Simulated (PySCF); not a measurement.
Gas-phase reaction: SnF3 + O2 ⇌ SnO2 + 3 F

Energies from PySCF, thermal terms from the rigid-rotor harmonic-oscillator model, ideal gas at 1 bar. † marks an energy on the PBE0/def2-TZVP geometry and frequencies; other levels use their own. Open shells (unrestricted): SnF3 (multiplicity 2), O2 (multiplicity 3), F (multiplicity 2, electronic degeneracy 6); the rest are closed-shell singlets. Spin-orbit splitting is ignored; it lowers the true energy and changes the entropy of F. Sn: scalar-relativistic def2 core potential, no spin-orbit coupling. SnF3, SnO2: computed as isolated molecules; such fragments, hydroxides, amides, oligomers or adducts are transient or little studied in the gas. The harmonic model lacks anharmonicity and excited electronic states, which grow with temperature; levels with a mode under 35 cm⁻¹ are left out.

```json
[
 {"level": "HF/def2-TZVP†", "ΔE electronic, kJ": "799", "ΔH°(298 K), kJ": "793", "ΔS°(298 K), J/K": "216", "ΔG°(1800 K), kJ": "387"},
 {"level": "PBE0/def2-QZVP†", "ΔE electronic, kJ": "1007", "ΔH°(298 K), kJ": "1001", "ΔS°(298 K), J/K": "216", "ΔG°(1800 K), kJ": "595"},
 {"level": "PBE0/def2-SVP†", "ΔE electronic, kJ": "1037", "ΔH°(298 K), kJ": "1031", "ΔS°(298 K), J/K": "216", "ΔG°(1800 K), kJ": "624"},
 {"level": "PBE0/def2-TZVP", "ΔE electronic, kJ": "1004", "ΔH°(298 K), kJ": "998", "ΔS°(298 K), J/K": "216", "ΔG°(1800 K), kJ": "591"},
 {"level": "ωB97X-V/def2-TZVP†", "ΔE electronic, kJ": "1031", "ΔH°(298 K), kJ": "1026", "ΔS°(298 K), J/K": "216", "ΔG°(1800 K), kJ": "619"}
]
```
ΔH° is lowest at HF/def2-TZVP† and highest at PBE0/def2-SVP†. No reference value is set beside these.
